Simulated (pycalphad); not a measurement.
An equivalent pycalphad script:

```python
from pycalphad import Database, equilibrium, calculate, variables as v
import numpy as np
db = Database('COST507.tdb')
comps = ['SN', 'ZN', 'VA']
phases = ['BCT_A5', 'HCP_ZN', 'LIQUID']
eq = equilibrium(db, comps, phases, {v.X('ZN'): 0.384, v.T: np.arange(900, 299, -20), v.P: 101325, v.N: 1}, output=['HM', 'SM'])
```

All values are pycalphad results on the COST 507 light-alloy database (1999) (1 atm), not direct measurements. These are 1990s assessments: newer ones move some temperatures and phases. Phase fractions are per mole of atoms.

Results at three of the temperatures:

```
T = 780.00 K, P = 101325 Pa, N = 1 mol of atoms
G = -50365 J/mol, H = 23542 J/mol, S = 94.75 J/(mol K)  (SER reference)
chemical potentials (J/mol): Sn -54102, Zn -44370
phase             fraction      x(Sn)      x(Zn)
LIQUID              1.0000     0.6160     0.3840
```

```
T = 760.00 K, P = 101325 Pa, N = 1 mol of atoms
G = -48477 J/mol, H = 22991 J/mol, S = 94.04 J/(mol K)  (SER reference)
chemical potentials (J/mol): Sn -52168, Zn -42557
phase             fraction      x(Sn)      x(Zn)
LIQUID              1.0000     0.6160     0.3840
```

```
T = 560.00 K, P = 101325 Pa, N = 1 mol of atoms
G = -30480 J/mol, H = 16455 J/mol, S = 83.81 J/(mol K)  (SER reference)
chemical potentials (J/mol): Sn -33461, Zn -25697
phase             fraction      x(Sn)      x(Zn)
LIQUID              0.9215     0.6684     0.3316
HCP_ZN              0.0785     0.0013     0.9987
```

Changes of the phase set, refined by bisection:

```json
[
 {"T (°C)": "303.8", "phases above": "liquid", "phases below": "hcp (Zn) + liquid"},
 {"T (°C)": "198.5", "phases above": "hcp (Zn) + liquid", "phases below": "bct (Sn) + hcp (Zn)"}
]
```

HCP_ZN is hcp (Zn).
